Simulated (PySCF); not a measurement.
Gas-phase reaction: 2 HBNH + 2 BCl2 + N2 + 4 HCl ⇌ 4 BCl2NH2

Energies from PySCF, thermal terms from the rigid-rotor harmonic-oscillator model, ideal gas at 1 bar. † marks an energy on the PBE0/def2-TZVP geometry and frequencies; other levels use their own. MP2 freezes the core. Open shells (unrestricted): BCl2 (multiplicity 2); the rest are closed-shell singlets. HBNH, BCl2NH2: computed as isolated molecules; such fragments, hydroxides, amides, oligomers or adducts are transient or little studied in the gas. MP2 isn't extrapolated to the basis-set limit.

PBE0/def2-TZVP gives ΔH°(298 K) = -1365 kJ.

What do PBE0/def2-SVP†, BLYP/def2-TZVP†, MP2/def2-SVP† give?

PBE0/def2-SVP†: -1444 kJ; BLYP/def2-TZVP†: -1175 kJ; MP2/def2-SVP†: -1324 kJ. For scale, ΔH°(298 K) is -1365 kJ at this level, -1357 kJ at ωB97M-V/def2-TZVP†, and runs from -1559 to -1158 kJ over the 20 levels computed († marks an energy on the PBE0/def2-TZVP geometry).
